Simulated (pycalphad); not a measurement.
Source of the numbers: pycalphad with the COST 507 light-alloy database (1999); pressure 1 atm. The database dates from 1999; later assessments differ in places, in temperatures and in the compounds included. Phase fractions are per mole of atoms. Diffusion is slow at the low end, where real alloys seldom reach equilibrium.

Problem. Give the equilibrium state of Ti-1.46Fe (at.%) at 800 K.

Solution. hcp, fraction 0.972, with 0.04 Fe at.%; FETI, fraction 0.028, with 50.0 Fe at.%.

Problem. Give the equilibrium state of Ti-1.46Fe (at.%) at 850 K.

Solution. hcp, fraction 0.885, with 0.06 Fe at.%; bcc, fraction 0.115, with 12.3 Fe at.%.

Database names, with the compositions (at.%) that they take in these runs: FETI: Ti 50 Fe 50.
